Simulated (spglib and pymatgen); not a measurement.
Space group Pnma (No. 62); a = 11.627 Å, b = 4.052 Å, c = 14.581 Å, α = β = γ = 90.00°

```tsv
atom	site	symmetry	x	y	z
Eu	4c	.m.	0.2299	0.7500	0.1543
Eu	4c	.m.	0.1100	0.2500	0.9022
Bi	4c	.m.	0.0631	0.2500	0.3933
S	4c	.m.	0.0172	0.2500	0.7095
S	4c	.m.	0.2603	0.2500	0.3015
S	4c	.m.	0.0613	0.2500	0.0938
S	4c	.m.	0.3288	0.2500	0.0179
```

### Question
Expand the sites to the full conventional cell.

### Answer
28 atoms, in fractional coordinates:

```csv
atom,x,y,z
Eu,0.2299,0.7500,0.1543
Eu,0.2701,0.2500,0.6543
Eu,0.7299,0.7500,0.3457
Eu,0.7701,0.2500,0.8457
Eu,0.1100,0.2500,0.9022
Eu,0.3900,0.7500,0.4022
Eu,0.6100,0.2500,0.5978
Eu,0.8900,0.7500,0.0978
Bi,0.0631,0.2500,0.3933
Bi,0.4369,0.7500,0.8933
Bi,0.5631,0.2500,0.1067
Bi,0.9369,0.7500,0.6067
S,0.0172,0.2500,0.7095
S,0.4828,0.7500,0.2095
S,0.5172,0.2500,0.7905
S,0.9828,0.7500,0.2905
S,0.2397,0.7500,0.8015
S,0.2603,0.2500,0.3015
S,0.7397,0.7500,0.6985
S,0.7603,0.2500,0.1985
S,0.0613,0.2500,0.0938
S,0.4387,0.7500,0.5938
S,0.5613,0.2500,0.4062
S,0.9387,0.7500,0.9062
S,0.1712,0.7500,0.5179
S,0.3288,0.2500,0.0179
S,0.6712,0.7500,0.9821
S,0.8288,0.2500,0.4821
```

Coordinates from mp-1193935 of the Materials Project (computed, not measured). Analysis: spglib and pymatgen, 0.01 Å.
